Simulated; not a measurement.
# Cr2NOF MXene monolayer in a perpendicular field, part 2 of 2

Wanted: the out-of-plane response of the Cr2NOF MXene monolayer. A positive field points along +c.

Plane-wave DFT, PBE-D3(BJ), built-in PAW.

So far. Step 2 (Relaxing the slab): The lattice constant a goes from 2.764 to 2.973 Å.

**3. Single point, field 0**

A sawtooth potential applies the field, turning back in the middle of the vacuum. With the dipole correction the typed value is the field outside the slab. The induced dipole is small, so the SCF threshold is tight.

The cell differs from the one that the last finished run ended in (c 39.209 → 22.316 Å).

Contents of input.yaml:

```yaml
crystal:
  lattice:
    - [2.9725283694, 0.0, 0.0]
    - [-1.4862641847, 2.5742850814, 0.0]
    - [0.0, 0.0, 22.3161967927]
  atoms:
    - { symbol: F, position: [0.3333333333, 0.6666666667, 0.4032945257], spin: 0.04 }
    - { symbol: Cr, position: [0.6666666667, 0.3333333333, 0.457699113], spin: 2.14 }
    - { symbol: "N", position: [0.0, 0.0, 0.498801343], spin: -0.05 }
    - { symbol: Cr, position: [0.3333333333, 0.6666666667, 0.5572599789], spin: -2.11 }
    - { symbol: O, position: [0.6666666667, 0.3333333333, 0.5967054743] }
magnetization:
  spin_polarized: true
kpoints:
  mp_grid: { grid: [18, 18, 1] }
  band_path:
    path: [[0, 0, 0], [0.5, 0, 0], [0.33333333, 0.33333333, 0], [0, 0, 0]]
    npoints: 16
hamiltonian:
  xc: pbe
  dispersion: d3bj
scf:
  occupations: { method: fermi_dirac, width: 0.02585 }
  convergence: { dr2_threshold: 1.0e-10 }
efield:
  axis: 3
  dipole_correction: true
  ramp_position: 0.97
  ramp_width: 0.06
  amplitude: 0
output:
  dos: { projected: true, e_range: [-6, 5] }
  write_potential: true
  write_density: true
  volumetric_format: npy
  elf: true
```

Run with:

```
$ dft run input.yaml --threads 2 --pin off --max-ram 3072MiB --backend cpu --events-out ev --progress --plain --runs-dir out
```

Numbers of over 12 decimals in the logs are rounded to 6 here.

Log:

```text
[...]
Crystal: 5 atoms, lattice volume = 170.767 Å³
Basis set: ecut = 420 eV, 3279 PW (Γ)
Bands: 31, of which v1, the nominal top of the filled ones, is band 23 counted from 1 (22 counted from 0)
Symmetry: 6 space group operations
k-points: 37 of 324 (time reversal used)
[...]
Starting moments: Σ|m| = 4.34 μB on 4 of 5 sites
[...]
SCF iter   1: F=—  HF=-8516.712500 eV  |F-HF|=—  |Δ(HF+E_count)|=         —  Δρ=5.69e-2 (↑5.62e-2 ↓5.69e-2)  dr2=2.53e1  dr2_m=1.76e-1  M=-0.000 μB ∫|m|=4.138 μB  β_m=0.30  ethr=3.10e-3  p=-0.000 e·Å  D=-3.04e-8 V/Å  ΔV_dip=0.00 eV  dr2_dipole=9.30e-1  V_vac-E_F(+/−)=4.82/4.82 eV  ⟨swp⟩=10.5  Hψ=12250  notcnv=0
[...]
efield: sawtooth ramp at fractional position 0.9700 (set: `efield.ramp_position`, or a place that a band, a saddle search or an elastic batch's reference lends), width 0.0600; the density the first Hamiltonian is built on has a dipole p = -0.000 e·Å; the dipole correction subtracts the counter field D = -3.04e-8 V/Å, which shifts the + side's vacuum level by +0.00 eV against the − side's; the planar-averaged density in the ramp window peaks in size at 2.4e-6 e/Å³
[...]
SCF iter   2: F=—  HF=-8517.914273 eV  |F-HF|=—  |Δ(HF+E_count)|=    1.20e0  Δρ=6.44e-2 (↑4.56e-2 ↓6.44e-2)  dr2=9.08e1  dr2_m=3.43e-1  M=0.352 μB ∫|m|=3.124 μB  β_m=0.20  ethr=3.10e-3  p=-0.397 e·Å  D=-4.21e-1 V/Å  ΔV_dip=9.40 eV  dr2_dipole=1.92e1  V_vac-E_F(+/−)=10.53/1.13 eV  ⟨swp⟩=4.7  Hψ=7002  notcnv=0  defer=134  recentre
[...]
density mixer auto → msr1: a metal under ldos (density of states about μ 2.28 of a free-electron gas's, 14 screened modes)
SCF iter   3: F=—  HF=-8515.828006 eV  |F-HF|=—  |Δ(HF+E_count)|=    2.09e0  Δρ=3.50e-2 (↑3.50e-2 ↓3.06e-2)  dr2=6.22e0  dr2_m=4.41e-1  M=0.000 μB ∫|m|=4.625 μB  β_m=0.33  ethr=3.10e-3  p=-0.107 e·Å  D=-1.13e-1 V/Å  ΔV_dip=2.53 eV  dr2_dipole=1.57e-3  V_vac-E_F(+/−)=6.39/3.86 eV  ⟨swp⟩=3.5  Hψ=5894  notcnv=0  defer=104
[...]
SCF iter  16: F=-8518.051596 eV  HF=-8518.051596 eV  |F-HF|=3.00e-10  |Δ(HF+E_count)|=  2.16e-10  Δρ=1.32e-7 (↑1.32e-7 ↓1.13e-7)  dr2=6.01e-11  dr2_m=7.44e-12  M=0.000 μB ∫|m|=5.464 μB  ethr=1.00e-12  p=-0.048 e·Å  D=-5.07e-2 V/Å  ΔV_dip=1.13 eV  dr2_dipole=1.79e-12  V_vac-E_F(+/−)=6.29/5.16 eV  ⟨swp⟩=12.9  Hψ=9982  notcnv=0
SCF 1 converged in 16 iterations: F = -8518.051596 eV  dr2 = 6.01e-11
[...]
NSCF: frozen V_eff on 49 k-points
efield: sawtooth ramp at fractional position 0.9700 (kept from the solve that this one continues, or follows in the run), width 0.0600; the density the first Hamiltonian is built on has a dipole p = -0.048 e·Å; the dipole correction subtracts the counter field D = -5.07e-2 V/Å, which shifts the + side's vacuum level by +1.13 eV against the − side's; the planar-averaged density in the ramp window peaks in size at 1.9e-6 e/Å³
SCF converged after 16 iterations
Magnetization: 0.0000 μB (23.0000 up, 23.0000 down)
Absolute magnetization: 5.4676 μB (∫|ρ↑−ρ↓|, with the PAW one-centre terms)
[...]
Per-site moments (μB) at R_I (Å): [(0.041257, 0.867168), (2.135707, 0.802697), (-0.049712, 0.802697), (-2.113845, 0.795621), (-0.00466271, 0.795621)]
Free energy (F): -8518.051596 eV
[...]
Internal energy: -8518.051596 eV  (E = F + TS)
E sigma→0 (E₀):  -8518.051596 eV
Fermi energy:    -0.366341 eV
Dipole field:    D = -0.050671 V/Å  (p = -0.047819 e·Å, saw-weighted, corrected)
Work function:   Φ+ = 6.2883 eV   Φ− = 5.1575 eV
Levels:          The Fermi level and band energies are counted from a zero that moves with the ramp; work functions are not
[...]
--- Band table (eV; the first three rows and the last of 74) ---
  k-point 0 ↑: bands = [... 19 lower, -4.0001, -2.5081, -2.5081, -1.1905, 0.6326, 0.6326, 1.1364, 1.1364, ... 4 higher]
  k-point 1 ↑: bands = [... 19 lower, -3.8964, -2.5029, -2.4690, -1.1777, 0.5547, 0.5867, 1.0836, 1.2086, ... 4 higher]
  k-point 2 ↑: bands = [... 19 lower, -3.7725, -2.4859, -2.3687, -1.1836, 0.4076, 0.5094, 1.0558, 1.3586, ... 4 higher]
  k-point 36 ↓: bands = [... 19 lower, -4.1997, -1.8019, -1.6498, -0.8227, 0.5269, 0.6584, 1.0002, 1.1207, ... 4 higher]
```

Wall time 47 s (2 threads of Arm Neoverse V2, shared host); peak memory 0.7 GiB.

Reading the cycles: dr2 is the Hartree energy of the density residual (eV), the measure of convergence; HF is the Harris–Foulkes estimate of the energy, which meets the free energy F at convergence.

This step gave:

* site moments: 0.04126, 2.136, -0.04971, -2.114, -0.004663 μB
* dipole along the normal: -0.04782 e·Å
* gap along the path: 0.9132 eV
* step between the vacuum levels: 1.131 eV
* ionisation energy, upper face: 6.745 eV
* electron affinity, upper face: 5.831 eV
* ionisation energy, lower face: 5.614 eV
* gap, the smaller of path and mesh: 0.9132 eV

Running mean over a fixed 2.5 Å (it still follows the layers) of the planar mean; the ramp of the sawtooth is left out. Electron's electrostatic potential energy less the Fermi level against z:

| z (Å) | electron's electrostatic potential energy less the Fermi level (eV) |
| --- | --- |
| 2.98 | 5.16 |
| 3.42 | 5.16 |
| 3.87 | 5.16 |
| 4.31 | 5.16 |
| 4.76 | 5.16 |
| 5.21 | 5.16 |
| 5.65 | 5.16 |
| 6.10 | 5.15 |
| 6.55 | 5.14 |
| 6.99 | 5.04 |
| 7.44 | 4.30 |
| 7.89 | 2.44 |
| 8.33 | 0.191 |
| 8.78 | -2.66 |
| 9.22 | -5.95 |
| 9.67 | -9.08 |
| 10.12 | -10.8 |
| 10.56 | -11.0 |
| 11.01 | -11.5 |
| 11.31 | -11.6 |
| 11.75 | -11.5 |
| 12.20 | -10.8 |
| 12.65 | -9.15 |
| 13.09 | -6.96 |
| 13.54 | -4.00 |
| 13.98 | -0.590 |
| 14.43 | 2.76 |
| 14.88 | 5.16 |
| 15.32 | 6.10 |
| 15.77 | 6.25 |
| 16.22 | 6.28 |
| 16.66 | 6.29 |
| 17.11 | 6.29 |
| 17.56 | 6.29 |
| 18.00 | 6.29 |
| 18.45 | 6.29 |
| 18.89 | 6.29 |
| 19.34 | 6.29 |

The density of states has structure finer than the step of the table below, so its rows give means over 0.25 eV, whole bins alone (the curve runs from -6 to 2.44 eV). Peaks (eV: height): total -5.700: 11.1, -4.260: 17.3, -1.860: 12.1, 0.700: 10.9, 0.780: 11.6, 1.440: 11.6, 1.550: 11.0; up -5.700: 9.96, -4.260: 14.5, -1.860: 11.3, -1.180: 8.35, 1.440: 8.01, 1.550: 8.25, 1.990: 6.69; down -5.940: 6.33, -4.370: 9.72, -3.880: 6.27, -1.510: 6.20, -1.040: 5.75, 0.780: 8.70, 1.090: 8.11.

Table of density of states by energy, zero at the Fermi level of the run, which the smearing sets inside the gap; means over each step; values in states/eV a cell:

| energy (eV) | total | up | down |
| --- | --- | --- | --- |
| -5.75 | 4.74 | 2.78 | 1.97 |
| -5.50 | 5.23 | 2.59 | 2.64 |
| -5.25 | 3.90 | 2.16 | 1.74 |
| -5.00 | 3.26 | 1.85 | 1.41 |
| -4.75 | 1.84 | 1.28 | 0.558 |
| -4.50 | 1.90 | 0.291 | 1.61 |
| -4.25 | 6.78 | 4.14 | 2.65 |
| -4.00 | 2.03 | 0.398 | 1.64 |
| -3.75 | 2.57 | 1.13 | 1.44 |
| -3.50 | 3.43 | 2.58 | 0.851 |
| -3.25 | 0.450 | 0.202 | 0.248 |
| -3.00 | 0 | 0 | 0 |
| -2.75 | 0 | 0 | 0 |
| -2.50 | 0 | 0 | 0 |
| -2.25 | 0.155 | 0.155 | 0 |
| -2.00 | 2.87 | 2.85 | 0.0239 |
| -1.75 | 3.54 | 2.39 | 1.15 |
| -1.50 | 5.81 | 2.37 | 3.45 |
| -1.25 | 4.40 | 3.11 | 1.29 |
| -1.00 | 3.02 | 0.940 | 2.08 |
| -0.75 | 2.20 | 0.250 | 1.95 |
| -0.50 | 1.71 | 0 | 1.71 |
| -0.25 | 0 | 0 | 0 |
| 0.00 | 0 | 0 | 0 |
| 0.25 | 0 | 0 | 0 |
| 0.50 | 0.942 | 0.942 | 0 |
| 0.75 | 7.42 | 3.08 | 4.34 |
| 1.00 | 3.81 | 1.37 | 2.44 |
| 1.25 | 6.43 | 2.38 | 4.05 |
| 1.50 | 7.45 | 4.04 | 3.41 |
| 1.75 | 3.15 | 1.23 | 1.93 |
| 2.00 | 6.92 | 3.93 | 2.99 |
| 2.25 | 3.15 | 2.54 | 0.606 |

Projected DOS per atom over height of the atomic layer and energy from the Fermi level. Layers: F Cr N Cr O from below.

Ten even steps from '0' (0.00 states/eV) to '9' (3.20 states/eV), each cell a mean:
```
01161
04180
08171
08041
09040
00000
00000
00020
01030
07050
05061
07000
00000
00000
00000
00114
00113
01229
00001
10223
21433
31425
```
Columns: height of the atomic layer (Å) from 9 to 13.3 (not evenly spaced); rows upwards: energy from the Fermi level (eV) from -5.96 to 2.41.

Projected DOS per atom, spin up over height of the atomic layer and energy from the Fermi level. Layers: F Cr N Cr O from below.

Ten even steps from '0' (0.00 states/eV) to '9' (2.26 states/eV), each cell a mean:
```
00170
01190
03170
03020
05040
00000
00000
00000
01000
09000
06000
09001
00000
00000
00000
00115
00001
00117
00001
10112
21312
11313
```
Columns: height of the atomic layer (Å) from 9 to 13.3 (not evenly spaced); rows upwards: energy from the Fermi level (eV) from -5.96 to 2.41.

Projected DOS per atom, spin down over height of the atomic layer and energy from the Fermi level. Layers: F Cr N Cr O from below.

Ten even steps from '_' (0.00 states/eV) to '@' (2.09 states/eV), each cell a mean:
```
__..__..__
__++..::__
__@@__==::
__@@__==..
__@@__..__
__________
__________
______--..
______++..
______##__
______@@..
__________
__________
__________
__________
____..__..
____....--
____::::**
__________
..__......
..__--::::
--__::--==
```
Columns: height of the atomic layer (Å) from 9 to 13.3 (not evenly spaced); rows upwards: energy from the Fermi level (eV) from -5.96 to 2.41.

Deep bands are left out, so band numbers here count from the lowest band kept and differ from the log's. The electronic bands at the labelled points (eV, zero at the Fermi level of the run, which the smearing sets inside the gap; # counts the bands kept):

| point | up #11 | up #12 | up #13 | up #14 | down #11 | down #12 | down #13 | down #14 |
| --- | --- | --- | --- | --- | --- | --- | --- | --- |
| Γ | -2.14 | -0.82 | 1.00 | 1.00 | -1.88 | -0.51 | 0.78 | 0.78 |
| halfway | -1.68 | -1.13 | 0.84 | 0.92 | -1.34 | -0.52 | 0.69 | 1.10 |
| M | -1.36 | -1.07 | 0.80 | 1.10 | -1.06 | -0.83 | 0.81 | 1.15 |
| halfway | -1.35 | -1.25 | 0.71 | 1.29 | -1.09 | -0.68 | 0.88 | 1.17 |
| K | -1.44 | -1.38 | 0.92 | 1.17 | -1.28 | -0.46 | 0.89 | 1.02 |
| halfway | -1.60 | -1.17 | 0.46 | 1.34 | -1.15 | -0.62 | 0.76 | 1.08 |
| Γ | -2.14 | -0.82 | 1.00 | 1.00 | -1.88 | -0.51 | 0.78 | 0.78 |

Spin density in the ca plane at fractional y = 0.333, with atoms of Cr and O within 0.2 Å of it.

Ten even steps from '0' (-0.2 e/Å³) to '9' (3.5 e/Å³), each cell a mean:
```
00000000000000000000111000000000000000000000
00000000000000000001463100000000000000000000
00000000000000000002794100000000000000000000
00000000000000000001352100000000000000000000
00000000000000000000111000000000000000000000
00000000000000000000000000000000000000000000
00000000000000000000000000000000000000000000
00000000000000000000000000000000000000000000
```
Columns run along c (16.0 Å, from fractional 0.12 to 0.84 of the cell), rows up along a (3.0 Å). Atoms in or near the plane, at fractional coordinates: Cr at (0.46, 0.67), O at (0.60, 0.67).

Valence density in the ca plane at fractional y = 0.333, with atoms of Cr and O within 0.2 Å of it. It is the smooth field of the valence electrons, not physical close to the nuclei.

Ten steps, logarithmic in the rise over the least value, from '0' (0 e/Å³) to '9' (19 e/Å³), each cell a mean:
```
00000000000000000112454221123442100000000000
00000000000000000015897311125664100000000000
00000000000000000026998411136775200000000000
00000000000000000014786311125664100000000000
00000000000000000112443221123332000000000000
00000000000000001221122222222210000000000000
00000000000000001221112322232100000000000000
00000000000000001121122222222210000000000000
```
Columns run along c (16.0 Å, from fractional 0.12 to 0.84 of the cell), rows up along a (3.0 Å). Atoms in or near the plane, at fractional coordinates: Cr at (0.46, 0.67), O at (0.60, 0.67).

ELF of down spins in the ca plane at fractional y = 0.333, with atoms of Cr and O within 0.2 Å of it. It is the smooth field of the valence electrons, not physical close to the nuclei.

Ten even steps from '0' (0.00) to '9' (0.94), each cell a mean:
```
00000000001211342121125777520000000000000000
00000000000004997101148689741000000000000000
00000000000006999200157469852000000000000000
00000000000004886111147788741000000000000000
00000000002311232231114666410000000000000000
00000000024552014652122221000000000000000000
00000000135663136752132100000000000000000000
00000000024541014652111222100000000000000000
```
Columns run along c (16.0 Å, from fractional 0.22 to 0.94 of the cell), rows up along a (3.0 Å). Atoms in or near the plane, at fractional coordinates: Cr at (0.46, 0.67), O at (0.60, 0.67).

The gap is 0.91 eV, with the valence edge 6.74 eV and the conduction edge 5.83 eV under the upper vacuum level.

**4. Single point, field 0.1 V/Å**

input.yaml, as its differences from that of step 3:

```diff
@@ -29,5 +29,4 @@
   ramp_width: 0.06
-  amplitude: 0
+  amplitude: 0.1
 output:
-  dos: { projected: true, e_range: [-6, 5] }
   write_potential: true
@@ -35,2 +34 @@
   volumetric_format: npy
-  elf: true
```

Log:

```text
[...]
Crystal: 5 atoms, lattice volume = 170.767 Å³
Basis set: ecut = 420 eV, 3279 PW (Γ)
Bands: 31, of which v1, the nominal top of the filled ones, is band 23 counted from 1 (22 counted from 0)
Symmetry: 6 space group operations
k-points: 37 of 324 (time reversal used)
[...]
Starting moments: Σ|m| = 4.34 μB on 4 of 5 sites
[...]
k-point 1 ↑: bands = [... 19 lower, -3.8765, -2.4917, -2.4577, -1.1673, 0.5706, 0.6027, 1.0981, 1.2237, ... 4 higher]
  k-point 2 ↑: bands = [... 19 lower, -3.7529, -2.4752, -2.3580, -1.1724, 0.4218, 0.5247, 1.0705, 1.3742, ... 4 higher]
  k-point 36 ↓: bands = [... 19 lower, -4.1729, -1.7828, -1.6325, -0.8035, 0.5347, 0.6697, 1.0093, 1.1365, ... 4 higher]
[key lines of the parts left out:]
SCF converged after 16 iterations
Magnetization: 0.0000 μB (23.0000 up, 23.0000 down)
Free energy (F): -8518.047868 eV
Fermi energy:    -0.350320 eV
Dipole field:    D = -0.028338 V/Å  (p = -0.026743 e·Å, saw-weighted, corrected)
```

Wall time 46 s (2 threads); peak memory 0.7 GiB; 92 s of CPU time.

The dipole is -0.0267 e·Å, 0.0211 e·Å from its value without field, and the gap 0.906 eV.

**5. Atoms held, field -0.1 V/Å**

input.yaml, as its differences from that of step 4:

```diff
@@ -29,3 +29,3 @@
   ramp_width: 0.06
-  amplitude: 0.1
+  amplitude: -0.1
 output:
```

Log:

```text
[...]
Crystal: 5 atoms, lattice volume = 170.767 Å³
Basis set: ecut = 420 eV, 3279 PW (Γ)
Bands: 31, of which v1, the nominal top of the filled ones, is band 23 counted from 1 (22 counted from 0)
Symmetry: 6 space group operations
k-points: 37 of 324 (time reversal used)
[...]
Starting moments: Σ|m| = 4.34 μB on 4 of 5 sites
[...]
k-point 1 ↑: bands = [... 19 lower, -3.9165, -2.5145, -2.4806, -1.1886, 0.5385, 0.5703, 1.0688, 1.1931, ... 4 higher]
  k-point 2 ↑: bands = [... 19 lower, -3.7924, -2.4970, -2.3797, -1.1952, 0.3930, 0.4937, 1.0408, 1.3427, ... 4 higher]
  k-point 36 ↓: bands = [... 19 lower, -4.2269, -1.8213, -1.6676, -0.8422, 0.5188, 0.6468, 0.9908, 1.1045, ... 4 higher]
[key lines of the parts left out:]
SCF converged after 16 iterations
Magnetization: 0.0000 μB (23.0000 up, 23.0000 down)
Free energy (F): -8518.057431 eV
Fermi energy:    -0.382738 eV
Dipole field:    D = -0.073009 V/Å  (p = -0.068900 e·Å, saw-weighted, corrected)
```

Elapsed: 47 s, on 2 threads; peak memory 0.7 GiB; 93 s of CPU time.

The dipole is -0.0689 e·Å, -0.0211 e·Å from its value without field, and the gap 0.920 eV.

**6. Response, atoms held**

This step: plane-wave DFT, PBE-D3(BJ), built-in PAW; response to a field along the normal, atoms held.

The dipoles give the slope, and the difference of two potentials shows where the field is screened.

This step gave:

```
equivalent conductor thickness p/(ε₀AE) : 4.984 Å
distance between the outer atoms        : 4.316 Å
```

Dipole of the cell against applied field:

| applied field (V/Å) | dipole of the cell (e·Å) |
| --- | --- |
| -0.1000 | -0.0689 |
| 0.0000 | -0.0478 |
| 0.1000 | -0.0267 |

The total moment by applied field:

| applied field (V/Å) | total moment (μB) |
| --- | --- |
| -0.1000 | 1.2e-9 |
| 0.0000 | 1.4e-9 |
| 0.1000 | 1.7e-9 |

Local field over the applied field, running mean. From the potentials at -0.1 and 0.1 V/Å; running mean over 2.5 Å. Local field over applied field against z:

| z (Å) | local field over applied field |
| --- | --- |
| 4.02 | 1.000 |
| 4.46 | 1.000 |
| 4.76 | 1.000 |
| 5.21 | 1.000 |
| 5.50 | 0.999 |
| 5.95 | 0.997 |
| 6.40 | 0.989 |
| 6.69 | 0.976 |
| 7.14 | 0.931 |
| 7.44 | 0.876 |
| 7.89 | 0.767 |
| 8.33 | 0.634 |
| 8.63 | 0.543 |
| 9.08 | 0.406 |
| 9.37 | 0.316 |
| 9.82 | 0.205 |
| 10.27 | 0.133 |
| 10.56 | 0.102 |
| 11.01 | 0.0700 |
| 11.31 | 0.0533 |
| 11.75 | 0.0453 |
| 12.05 | 0.0586 |
| 12.50 | 0.108 |
| 12.94 | 0.201 |
| 13.24 | 0.287 |
| 13.69 | 0.438 |
| 13.98 | 0.544 |
| 14.43 | 0.700 |
| 14.88 | 0.832 |
| 15.18 | 0.901 |
| 15.62 | 0.962 |
| 15.92 | 0.981 |
| 16.37 | 0.994 |
| 16.81 | 0.998 |
| 17.11 | 0.999 |
| 17.56 | 1.000 |
| 17.85 | 1.000 |
| 18.30 | 1.000 |

Electrons, planar mean, per unit field. The induced electron density by z:

| z (Å) | induced electron density (e/Å³ per V/Å) |
| --- | --- |
| 4.02 | 4.1e-8 |
| 4.46 | 2.0e-7 |
| 4.76 | 4.0e-7 |
| 5.21 | 1.4e-6 |
| 5.50 | 3.1e-6 |
| 5.95 | 1.1e-5 |
| 6.40 | 3.9e-5 |
| 6.69 | 8.8e-5 |
| 7.14 | 2.9e-4 |
| 7.44 | 6.0e-4 |
| 7.89 | 0.00168 |
| 8.33 | 0.00340 |
| 8.63 | 0.00282 |
| 9.08 | 0.00212 |
| 9.37 | 9.2e-4 |
| 9.82 | 5.5e-4 |
| 10.27 | 0.00115 |
| 10.56 | 0.00109 |
| 11.01 | -1.1e-4 |
| 11.31 | -2.8e-5 |
| 11.75 | -3.2e-4 |
| 12.05 | 6.0e-5 |
| 12.50 | -4.0e-4 |
| 12.94 | -0.0012 |
| 13.24 | -0.00217 |
| 13.69 | -0.00294 |
| 13.98 | -0.00378 |
| 14.43 | -0.00225 |
| 14.88 | -9.1e-4 |
| 15.18 | -4.6e-4 |
| 15.62 | -1.6e-4 |
| 15.92 | -7.3e-5 |
| 16.37 | -2.2e-5 |
| 16.81 | -6.9e-6 |
| 17.11 | -3.1e-6 |
| 17.56 | -8.7e-7 |
| 17.85 | -4.1e-7 |
| 18.30 | -1.6e-7 |

By hand: between -0.1 and 0.1 V/Å the dipole changes by 0.04216 e·Å, a slope of 0.2108 e·Å²/V. A perfect conductor of thickness t has p = ε₀AEt, so t = 180.95 × 0.2108 / 7.652 = 4.98 Å (e/ε₀ = 180.95 V·Å, A in Å²).

The induced dipole is that of a conductor 4.98 Å thick.

**7. Summary of results**

```
gap without field                          : 0.913 eV
ionisation energy, upper face              : 6.74 eV
electron affinity, upper face              : 5.83 eV
step between the vacuum levels             : 1.13 eV
equivalent conductor thickness, atoms held : 4.98 Å
```

What this shows: The induced dipole equals that of a perfect conductor 4.98 Å thick, while the outer atoms lie 4.32 Å apart; an out-of-plane ε follows only once a thickness t is chosen, by 1 − 1/ε = 4.98 Å / t. The two faces differ: the vacuum level above lies 1.13 eV higher than the one below. The gap stays within 0.01 eV of 0.91 eV over the fields run, up to 0.1 V/Å in size. Semilocal functionals give gaps that are too small, and excitons are not included. The magnetic order is the one reached from the typed start; other orders were not compared. The MXene's terminations sit over the metal atoms of its far layer; the site over carbon or nitrogen, which some compounds prefer, was not run.

[Logs are printed without paths, hosts, clocks, repeated set-up lines and the standing remarks that a program may print on its own settings, such as how far it seeks lower states.]

[Hosts, paths, dates, database ids (printed as entryN), source tags and the programs' standing remarks are cut or masked in the printed files.]

[Maps of the electrostatic potential energy from the program leave out the sawtooth potential of an applied field or a dipole correction, so their vacuum need not be flat; planar profiles and work functions include it.]

[The density of states shown here was stored with 400 of the rows of the run's finer table, so its peaks can read low, often by over a quarter, or be missed, and its means over a window can be off by a tenth or more.]
